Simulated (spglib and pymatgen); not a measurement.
A powder of Yb(MgBi)2 is trigonal.

Simulated powder pattern, Mo Kα, λ = 0.71073 Å (kinematic, ideal powder, no thermal factors, no anomalous dispersion; the 18 strongest lines at most, above 1 %, up to 2θ = 45°):

| 2θ (°) | I/Imax (%) |
|---|---|
| 5.29 | 17 |
| 11.17 | 100 |
| 14.47 | 61 |
| 17.07 | 54 |
| 18.74 | 38 |
| 20.13 | 9.7 |
| 20.44 | 23 |
| 22.45 | 20 |
| 25.45 | 16 |
| 26.75 | 22 |
| 27.40 | 20 |
| 28.33 | 20 |
| 28.50 | 9.4 |
| 29.79 | 11 |
| 30.81 | 19 |
| 36.40 | 8.5 |
| 37.62 | 8.3 |
| 39.57 | 8.5 |

Task: Assign Miller indices and find the cell.

Result: Centring P, a = 4.7895 Å, b = 4.7895 Å, c = 7.7002 Å, α = 90.00°, β = 90.00°, γ = 120.00°. Lines: 5.29° (0001), 11.17° (0 1 -1 1)+(1 0 -1 1), 14.47° (0 1 -1 2)+(1 0 -1 2), 17.07° (1 1 -2 0), 18.74° (1 0 -1 3)+(0 1 -1 3), 20.13° (1 1 -2 2), 20.44° (2 0 -2 1)+(0 2 -2 1), 22.45° (2 0 -2 2)+(0 2 -2 2), 25.45° (0 2 -2 3)+(2 0 -2 3), 26.75° (1 2 -3 1)+(2 1 -3 1), 27.40° (1 1 -2 4), 28.33° (1 2 -3 2)+(2 1 -3 2), 28.50° (0 1 -1 5)+(1 0 -1 5), 29.79° (3 0 -3 0), 30.81° (2 1 -3 3)+(1 2 -3 3), 36.40° (3 1 -4 1)+(1 3 -4 1), 37.62° (3 1 -4 2)+(1 3 -4 2), 39.57° (1 3 -4 3)+(3 1 -4 3). The structure behind the pattern has space group P-3m1 (No. 164); the lines alone need not fix it.

The structure is the DFT-relaxed one (GGA, GGA+U or r2SCAN) of Materials Project entry mp-1068042. Worked out with spglib and pymatgen to 0.01 Å.
